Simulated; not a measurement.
The molecule AlF+, multiplicity 2 (lowest of 2S+1 = 2, 4 at CCSD(T)/def2-TZVPP on PBE0 minima; our sources give no spin for the ground state, which may be another).

Constants: fifth-degree fit in 1/R to seven points, most abundant isotopes. In def2 and cc sets the state is the lowest found near the PBE0 minimum, followed along R.

Correlated levels freeze the cores.

Run with Gaussian orbitals.

Energies at B2PLYP/def2-TZVPP:

```tsv
R (Å)	E (hartree)
1.488971	-341.86025307
1.528998	-341.86699742
1.565822	-341.87033937
1.607449	-341.87146088
1.649076	-341.87033309
1.697107	-341.86686522
1.753144	-341.86063411
```

Task: With a reduced mass of 11.1485 u, find the minimum, the force constant and the constants.

Result: A fifth-degree polynomial in 1/R puts the minimum at r_e = 1.6057 Å with force constant 569 N/m. Then ω_e = (1/2πc)√(k/μ) = 931 cm⁻¹ and B_e = h/(8π²cμr_e²) = 0.5864 cm⁻¹; the cubic and quartic terms give α_e = 0.0046 and ω_e x_e = 4.9 cm⁻¹.
